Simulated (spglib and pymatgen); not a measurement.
Space group I4/mmm (No. 139); a = 4.3049 Å, b = 4.3049 Å, c = 10.6588 Å, α = 90.00°, β = 90.00°, γ = 90.00°

| atom | site | symmetry | x | y | z |
|---|---|---|---|---|---|
| La | 2a | 4/mmm | 0.0000 | 0.0000 | 0.0000 |
| Si | 4e | 4mm | 0.0000 | 0.0000 | 0.3904 |
| Ag | 4d | -4m2 | 0.0000 | 0.5000 | 0.2500 |

Q: How many optical modes are there at Γ, of which symmetry, and which show in IR and Raman spectra?

A: Point group 4/mmm, 5 atoms in the primitive cell, 15 modes. Γ = A1g + B1g + 2Eg + 3A2u + 3Eu. Acoustic: A2u + Eu. IR active: 2A2u + 2Eu. Raman active: A1g + B1g + 2Eg. Silent: none. (Labels as in phonopy's character tables, standard setting.)

Structure: Materials Project mp-16237, relaxed with DFT. (spglib and pymatgen; tolerance 0.01 Å.)
